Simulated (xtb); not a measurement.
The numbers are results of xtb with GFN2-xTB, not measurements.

```
xtb start.xyz --ohess tight --gfn 2 --chrg 0 --uhf 0 --iterations 400

# start.xyz
12

C     -1.342917     0.318888     0.168458
C      0.103636     0.335539    -0.298836
C      0.797407    -0.988813    -0.018643
O      0.783683     1.379127     0.391220
H     -1.817517     1.287000    -0.025021
H     -1.405223     0.149520     1.249172
H     -1.917553    -0.459446    -0.342691
H      0.139534     0.558362    -1.370631
H      0.820538    -1.200191     1.056119
H      0.295936    -1.816433    -0.529367
H      1.839559    -0.953500    -0.353955
H      1.702917     1.389947     0.074175
```

Output:

```
[...]
         :::::::::::::::::::::::::::::::::::::::::::::::::::::
         :: total energy             -14.561668283009 Eh    ::
         :: gradient norm              0.000153650289 Eh/a0 ::
         :: HOMO-LUMO gap             12.392846312068 eV    ::
         ::.................................................::
         :: SCC energy               -14.731083121262 Eh    ::
         :: -> isotropic ES            0.027452844272 Eh    ::
         :: -> anisotropic ES          0.003526795994 Eh    ::
         :: -> anisotropic XC          0.004109907163 Eh    ::
         :: -> dispersion             -0.004954139798 Eh    ::
         :: repulsion energy           0.169414838252 Eh    ::
         :: add. restraining           0.000000000000 Eh    ::
         :: total charge               0.000000000000 e     ::
         :::::::::::::::::::::::::::::::::::::::::::::::::::::

           -------------------------------------------------
          |                Numerical Hessian                |
           -------------------------------------------------
step length          :   0.00500
SCC accuracy         :   0.30000
Hessian scale factor :   1.00000
frozen atoms in %    :   0.00000    0
RMS gradient         :   0.00015
estimated CPU  time      0.00 min
estimated wall time      0.00 min

writing file <hessian>.

 projected vibrational frequencies (cm⁻¹)
eigval :       -0.00    -0.00    -0.00     0.00     0.00     0.00
eigval :      176.06   223.11   293.72   353.01   397.19   479.50
eigval :      865.60   938.48   968.24   980.66  1082.41  1154.77
eigval :     1178.70  1248.29  1326.95  1353.26  1397.80  1409.42
eigval :     1474.22  1488.70  1492.79  1500.27  2818.30  3014.40
eigval :     3037.35  3044.06  3048.10  3049.61  3054.77  3555.02
           -------------------------------------------------
          |                Property Printout                |
           -------------------------------------------------

    * Orbital Energies and Occupations

         #    Occupation            Energy/Eh            Energy/eV
      -------------------------------------------------------------
         1        2.0000           -0.6822305             -18.5644
         2        2.0000           -0.6291415             -17.1198
         3        2.0000           -0.6014846             -16.3672
         4        2.0000           -0.5738156             -15.6143
         5        2.0000           -0.5545851             -15.0910
         6        2.0000           -0.5221416             -14.2082
         7        2.0000           -0.5128241             -13.9547
         8        2.0000           -0.4750286             -12.9262
         9        2.0000           -0.4671148             -12.7108
        10        2.0000           -0.4619805             -12.5711
        11        2.0000           -0.4539205             -12.3518
        12        2.0000           -0.4384464             -11.9307
        13        2.0000           -0.4050073             -11.0208 (HOMO)
        14                          0.0504214               1.3720 (LUMO)
        15                          0.1012248               2.7545
        16                          0.1123327               3.0567
        17                          0.1367603               3.7214
        18                          0.1597981               4.3483
        19                          0.1933335               5.2609
        20                          0.2110047               5.7417
        21                          0.2322822               6.3207
        22                          0.2452077               6.6724
        23                          0.2624549               7.1418
        24                          0.2828168               7.6958
      -------------------------------------------------------------
                  HL-Gap            0.4554287 Eh           12.3928 eV
             Fermi-level           -0.1772929 Eh           -4.8244 eV

     #   Z          covCN         q      C6AA      α(0)
     1   6 C        3.754    -0.113    22.720     6.797
     2   6 C        3.722     0.126    18.636     6.165
     3   6 C        3.752    -0.120    22.858     6.818
     4   8 O        1.656    -0.448    21.812     6.305
     5   1 H        0.925     0.053     2.283     2.363
     6   1 H        0.925     0.053     2.286     2.365
     7   1 H        0.925     0.038     2.475     2.460
     8   1 H        0.923     0.008     2.920     2.672
     9   1 H        0.925     0.049     2.335     2.390
    10   1 H        0.925     0.040     2.453     2.449
    11   1 H        0.925     0.032     2.552     2.498
    12   1 H        0.805     0.283     0.775     1.383

 Mol. C6AA /au·bohr⁶  :        920.425561
 Mol. C8AA /au·bohr⁸  :      18644.775694
 Mol. α(0) /au        :         44.664639

Wiberg/Mayer (AO) data.
largest (>0.10) Wiberg bond orders for each atom

 ---------------------------------------------------------------------------
     #   Z sym  total        # sym  WBO       # sym  WBO       # sym  WBO
 ---------------------------------------------------------------------------
     1   6 C    3.995 --     2 C    1.006     7 H    0.987     6 H    0.985
                             5 H    0.985
     2   6 C    3.956 --     1 C    1.006     3 C    1.001     4 O    0.984
                             8 H    0.963
     3   6 C    3.996 --     2 C    1.001     9 H    0.986    10 H    0.986
                            11 H    0.986
     4   8 O    1.954 --     2 C    0.984    12 H    0.903
     5   1 H    0.997 --     1 C    0.985
     6   1 H    0.997 --     1 C    0.985
     7   1 H    0.999 --     1 C    0.987
     8   1 H    1.000 --     2 C    0.963
     9   1 H    0.998 --     3 C    0.986
    10   1 H    0.998 --     3 C    0.986
    11   1 H    0.999 --     3 C    0.986
    12   1 H    0.920 --     4 O    0.903
 ---------------------------------------------------------------------------

Topologies differ in total number of bonds
Writing topology from bond orders to xtbtopo.mol

molecular dipole:
                 x           y           z       tot (Debye)
 q only:        0.152      -0.403      -0.219
   full:        0.332      -0.520      -0.359       1.814
molecular quadrupole (traceless):
                xx          xy          yy          xz          yz          zz
 q only:        2.972       0.604      -2.194      -0.419      -1.042      -0.777
  q+dip:        3.575       0.832      -3.454      -0.680      -1.956      -0.120
   full:        3.910       0.969      -3.294      -0.658      -1.676      -0.616

           -------------------------------------------------
          |                Geometry Summary                 |
           -------------------------------------------------

      molecular mass/u    :       60.0951386
   center of mass at/Å    :        0.1095025       0.2911109       0.0614651
  moments of inertia/u·Å² :        0.5828617E+02   0.6224859E+02   0.1054928E+03
rotational constants/cm⁻¹ :        0.2892218E+00   0.2708115E+00   0.1597989E+00

 * 11 selected distances

     #   Z          #   Z                                           value/Å
     1   6 C        2   6 C                                       1.5241932
     2   6 C        3   6 C                                       1.5286185 (max)
     2   6 C        4   8 O                                       1.4155735
     1   6 C        5   1 H                                       1.0862800
     1   6 C        6   1 H                                       1.0867098
     1   6 C        7   1 H                                       1.0861799
     2   6 C        8   1 H                                       1.1043687
     3   6 C        9   1 H                                       1.0878020
     3   6 C       10   1 H                                       1.0864736
     3   6 C       11   1 H                                       1.0894120
     4   8 O       12   1 H                                       0.9629635 (min)

 * 4 distinct bonds (by element types)

   Z      Z             #   av. dist./Å        max./Å        min./Å
   1 H    6 C           7     1.0896037     1.1043687     1.0861799
   6 C    6 C           2     1.5264059     1.5286185     1.5241932
   1 H    8 O           1     0.9629635     0.9629635     0.9629635
   6 C    8 O           1     1.4155735     1.4155735     1.4155735

           -------------------------------------------------
          |               Frequency Printout                |
           -------------------------------------------------
 projected vibrational frequencies (cm⁻¹)
eigval :       -0.00    -0.00    -0.00     0.00     0.00     0.00
eigval :      176.06   223.11   293.72   353.01   397.19   479.50
eigval :      865.60   938.48   968.24   980.66  1082.41  1154.77
eigval :     1178.70  1248.29  1326.95  1353.26  1397.80  1409.42
eigval :     1474.22  1488.70  1492.79  1500.27  2818.30  3014.40
eigval :     3037.35  3044.06  3048.10  3049.61  3054.77  3555.02
 reduced masses (amu)
   1: 11.27   2:  9.86   3: 12.46   4: 10.41   5: 10.36   6:  9.79   7:  1.30   8:  1.89
   9:  1.96  10:  8.47  11: 10.12  12:  8.77  13:  9.25  14:  2.96  15:  4.76  16:  6.86
  17:  5.83  18:  6.94  19:  8.08  20:  3.55  21:  3.31  22:  4.90  23:  3.76  24:  3.24
  25:  1.57  26:  1.58  27:  1.56  28:  1.57  29:  1.72  30:  1.78  31:  1.68  32:  1.68
  33:  1.82  34:  1.67  35:  1.68  36:  1.87
 IR intensities (km·mol⁻¹)
   1:  0.07   2:  0.05   3:  0.77   4:  0.71   5:  0.65   6:  1.47   7:  1.48   8:  0.08
   9:154.48  10:  2.04  11: 11.03  12:  5.66  13:  3.94  14:  0.97  15: 10.07  16: 13.62
  17: 25.82  18: 30.23  19: 70.14  20: 74.57  21: 28.70  22: 29.20  23: 15.37  24:  5.36
  25:  0.70  26:  0.76  27:  2.20  28:  3.87  29: 96.86  30: 42.06  31: 15.44  32:  4.44
  33: 34.58  34: 54.26  35: 28.04  36:  5.22
 Raman intensities (Ä⁴*amu⁻¹)
   1:  0.00   2:  0.00   3:  0.00   4:  0.00   5:  0.00   6:  0.00   7:  0.00   8:  0.00
   9:  0.00  10:  0.00  11:  0.00  12:  0.00  13:  0.00  14:  0.00  15:  0.00  16:  0.00
  17:  0.00  18:  0.00  19:  0.00  20:  0.00  21:  0.00  22:  0.00  23:  0.00  24:  0.00
  25:  0.00  26:  0.00  27:  0.00  28:  0.00  29:  0.00  30:  0.00  31:  0.00  32:  0.00
  33:  0.00  34:  0.00  35:  0.00  36:  0.00
 output can be read by thermo (or use thermo option).
Molecule has no symmetry elements
It seems to be the C1 point group
 writing <g98.out> molden fake output.
 recommended (thermochemical) frequency scaling factor: 1.0
           -------------------------------------------------
          |             Thermodynamic Functions             |
           -------------------------------------------------

c1  symmetry found (for desy threshold:  0.10E+00) used in thermo

          ...................................................
          :                      SETUP                      :
          :.................................................:
          :  # frequencies                          30      :
          :  # imaginary freq.                       0      :
          :  linear?                             false      :
          :  only rotor calc.                    false      :
          :  symmetry                               c1      :
          :  rotational number                       1      :
          :  scaling factor                  1.0000000      :
          :  rotor cutoff                   50.0000000 cm⁻¹ :
          :  imag. cutoff                  -20.0000000 cm⁻¹ :
          :.................................................:

    mode    ω/cm⁻¹     T·S(HO)/kcal·mol⁻¹    T·S(FR)/kcal·mol⁻¹   T·S(vib)
   ------------------------------------------------------------------------
       1    176.06    -0.70654 ( 99.35%)    -0.68326 (  0.65%)    -0.70639
       2    223.11    -0.57655 ( 99.75%)    -0.61319 (  0.25%)    -0.57664
       3    293.72    -0.43303 ( 99.92%)    -0.53179 (  0.08%)    -0.43312
   ------------------------------------------------------------------------

   temp. (K)  partition function   enthalpy   heat capacity  entropy
                                   cal/mol     cal/K/mol   cal/K/mol   J/K/mol
 298.15  VIB   5.95                 1747.709     13.214      9.408
         ROT  0.473E+05              888.752      2.981     24.371
         INT  0.281E+06             2636.462     16.195     33.779
         TR   0.451E+27             1481.254      4.968     38.183
         TOT                        4117.7155    21.1629    71.9614   301.0865

       T/K    H(0)-H(T)+PV         H(T)/Eh          T*S/Eh         G(T)/Eh
   ------------------------------------------------------------------------
    298.15    0.656200E-02    0.112280E+00    0.341912E-01    0.780886E-01
   ------------------------------------------------------------------------

         :::::::::::::::::::::::::::::::::::::::::::::::::::::
         ::                  THERMODYNAMIC                  ::
         :::::::::::::::::::::::::::::::::::::::::::::::::::::
         :: total free energy         -14.483579679467 Eh   ::
         ::.................................................::
         :: total energy              -14.561668283009 Eh   ::
         :: zero point energy           0.105717789561 Eh   ::
         :: G(RRHO) w/o ZPVE           -0.027629186018 Eh   ::
         :: G(RRHO) contrib.            0.078088603543 Eh   ::
         :::::::::::::::::::::::::::::::::::::::::::::::::::::

optimized geometry written to: xtbopt.xyz

           -------------------------------------------------
          | TOTAL ENERGY              -14.561668283009 Eh   |
          | TOTAL ENTHALPY            -14.449388496123 Eh   |
          | TOTAL FREE ENERGY         -14.483579679467 Eh   |
          | GRADIENT NORM               0.000153645405 Eh/α |
          | HOMO-LUMO GAP              12.392846652013 eV   |
           -------------------------------------------------

------------------------------------------------------------------------
```

Cost: very roughly 0.28 core-seconds.
